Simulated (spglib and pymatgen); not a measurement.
**YbCdAu in Pnma**

Space group Pnma (No. 62); a = 7.2299 Å, b = 4.4362 Å, c = 8.8405 Å, α = β = γ = 90.00°

```tsv
atom	site	symmetry	x	y	z
Yb	4c	.m.	0.0472	0.2500	0.6813
Cd	4c	.m.	0.1427	0.2500	0.0561
Au	4c	.m.	0.2410	0.2500	0.3687
```

Question: Expand the sites to the full conventional cell.

Answer: 12 atoms, in fractional coordinates:

| atom | x | y | z |
|---|---|---|---|
| Yb | 0.0472 | 0.2500 | 0.6813 |
| Yb | 0.4528 | 0.7500 | 0.1813 |
| Yb | 0.5472 | 0.2500 | 0.8187 |
| Yb | 0.9528 | 0.7500 | 0.3187 |
| Cd | 0.1427 | 0.2500 | 0.0561 |
| Cd | 0.3573 | 0.7500 | 0.5561 |
| Cd | 0.6427 | 0.2500 | 0.4439 |
| Cd | 0.8573 | 0.7500 | 0.9439 |
| Au | 0.2410 | 0.2500 | 0.3687 |
| Au | 0.2590 | 0.7500 | 0.8687 |
| Au | 0.7410 | 0.2500 | 0.1313 |
| Au | 0.7590 | 0.7500 | 0.6313 |

Structure: Materials Project mp-11085, relaxed with DFT. Analysis: spglib and pymatgen, 0.01 Å.
